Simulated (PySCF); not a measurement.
Gas-phase reaction: SnHCl + Cl2 ⇌ SnHCl3

Computed with PySCF (xtb for GFN2) and rigid-rotor harmonic-oscillator thermochemistry at 1 bar. † marks an energy on the PBE0/def2-TZVP geometry and frequencies; other levels use their own. MP2 freezes the core. All species are closed-shell singlets. Sn: scalar-relativistic def2 core potential, no spin-orbit coupling. SnHCl, SnHCl3: computed as isolated molecules; such fragments, hydroxides, amides, oligomers or adducts are transient or little studied in the gas. MP2 isn't extrapolated to the basis-set limit; its ΔH°(298 K) is -409.6 kJ in def2-SVP and -382.9 kJ in def2-TZVPP. The harmonic model lacks anharmonicity and excited electronic states, which grow with temperature; levels with a mode under 35 cm⁻¹ are left out. Soft modes under 120 cm⁻¹ make the harmonic entropy rough for SnHCl3.

```tsv
level	ΔE electronic, kJ	ΔH°(298 K), kJ	ΔS°(298 K), J/K	ΔG°(600 K), kJ
BLYP/def2-TZVP†	-304	-297	-151	-208
GFN2-xTB	-148	-143	-143	-59
HF/def2-TZVP†	-383	-376	-151	-286
MP2/def2-SVP†	-416	-410	-151	-320
PBE/def2-SVP	-352	-346	-150	-256
PBE0/def2-SVP†	-377	-370	-151	-281
PBE0/def2-TZVP	-362	-355	-151	-265
LDA/def2-TZVP†	-368	-361	-151	-271
```
ΔH° is lowest at MP2/def2-SVP† and highest at GFN2-xTB. No reference value is set beside these.
